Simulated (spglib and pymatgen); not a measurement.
Simulated powder pattern, Cu Kα1, λ = 1.54056 Å (kinematic, ideal powder, no thermal factors, no anomalous dispersion; the 14 strongest lines at most, above 1 %, up to 2θ = 90°):

| 2θ (°) | I/Imax (%) |
|---|---|
| 20.08 | 16 |
| 22.08 | 48 |
| 24.70 | 26 |
| 28.96 | 39 |
| 31.04 | 100 |
| 33.30 | 89 |
| 39.51 | 36 |
| 40.80 | 26 |
| 41.11 | 30 |
| 45.05 | 15 |
| 54.10 | 26 |
| 56.87 | 16 |
| 63.70 | 16 |
| 69.53 | 16 |

Task: Which structure gives this pattern?
A. Sb2S3, Pnma (No. 62), a = 11.8001 Å, b = 3.8447 Å, c = 11.3671 Å, α = β = γ = 90.00°
B. PbS, R3m, hexagonal axes (No. 160), a = b = 4.2253 Å, c = 10.3558 Å, α = β = 90.00°, γ = 120.00°
C. HgS, P6₃mc (No. 186), a = b = 4.1964 Å, c = 6.8703 Å, α = β = 90.00°, γ = 120.00°
D. NaS2, I-42d (No. 122), a = b = 9.5807 Å, c = 11.6619 Å, α = β = γ = 90.00°

Result: D, NaS2, I-42d (No. 122), a = b = 9.5807 Å, c = 11.6619 Å, α = β = γ = 90.00°

Other candidates: Sb2S3, DFT-relaxed, Materials Project mp-2809; HgS, DFT-relaxed, Materials Project mp-973676; PbS, DFT-relaxed, Materials Project mp-1057015.

Structure: Materials Project mp-12180, relaxed with DFT. Analysis: spglib and pymatgen, 0.01 Å.
